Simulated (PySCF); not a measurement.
Gas-phase reaction: 2 SnH2Cl2 + O ⇌ SnCl4 + 2 H2 + SnO

Energies from PySCF, thermal terms from the rigid-rotor harmonic-oscillator model, ideal gas at 1 bar. † marks an energy on the PBE0/def2-TZVP geometry and frequencies; other levels use their own. Open shells (unrestricted): O (multiplicity 3, electronic degeneracy 9); the rest are closed-shell singlets. Spin-orbit splitting is ignored; it lowers the true energy and changes the entropy of O. B3LYP is the form with VWN-RPA correlation. Sn: scalar-relativistic def2 core potential, no spin-orbit coupling. SnH2Cl2: computed as isolated molecules; such fragments, hydroxides, amides, oligomers or adducts are transient or little studied in the gas. The harmonic model lacks anharmonicity and excited electronic states, which grow with temperature; levels with a mode under 35 cm⁻¹ are left out. Soft modes under 120 cm⁻¹ make the harmonic entropy rough for SnH2Cl2, SnCl4.

```csv
level,"ΔE electronic, kJ","ΔH°(298 K), kJ","ΔS°(298 K), J/K","ΔG°(1000 K), kJ"
B3LYP/def2-TZVP†,-352,-355,70,-428
M06-2X/def2-TZVP†,-332,-335,70,-409
PBE/def2-SVP,-372,-374,72,-449
PBE/def2-TZVP†,-398,-401,70,-474
PBE0/def2-QZVP†,-313,-315,70,-389
PBE0/def2-SVP†,-272,-274,70,-348
PBE0/def2-TZVP,-309,-312,70,-386
r2SCAN/def2-TZVP†,-345,-348,70,-422
ωB97M-V/def2-TZVP†,-322,-325,70,-399
ωB97X-V/def2-TZVP†,-310,-312,70,-386
```
ΔH° is lowest at PBE/def2-TZVP† and highest at PBE0/def2-SVP†. No reference value is set beside these.
